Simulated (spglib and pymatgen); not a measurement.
Simulated powder pattern, Cu Kα, λ = 1.54184 Å (kinematic, ideal powder, no thermal factors, no anomalous dispersion; the 14 strongest lines at most, above 1 %, up to 2θ = 90°):

```csv
2θ (°),I/Imax (%)
12.03,35
22.48,22
25.11,26
27.73,66
28.74,100
29.01,49
29.35,26
30.38,25
30.88,66
32.12,47
34.92,42
38.38,61
39.16,43
41.79,23
```

### Question
To which candidate does the pattern belong?
A) RbInBr3, Fm-3m (No. 225), a = b = c = 11.4519 Å, α = β = γ = 90.00°
B) Rb2PrI5, Pnma (No. 62), a = 14.8105 Å, b = 10.0665 Å, c = 9.3475 Å, α = β = γ = 90.00°
C) PrBrCl2, Pm (No. 6), a = 7.5742 Å, b = 4.3474 Å, c = 7.6759 Å, α = γ = 90.00°, β = 118.74°
D) Rb2PrBr5, Pnma (No. 62), a = 13.8545 Å, b = 9.3819 Å, c = 8.6867 Å, α = β = γ = 90.00°

### Answer
D, Rb2PrBr5, Pnma (No. 62), a = 13.8545 Å, b = 9.3819 Å, c = 8.6867 Å, α = β = γ = 90.00°

Other candidates: Rb2PrI5, DFT-relaxed, Materials Project mp-1209562; RbInBr3, DFT-relaxed, Materials Project mp-1110737; PrBrCl2, DFT-relaxed, Materials Project mp-1219679.

Coordinates from mp-1209488 of the Materials Project (computed, not measured). By spglib and pymatgen, symprec 0.01 Å.
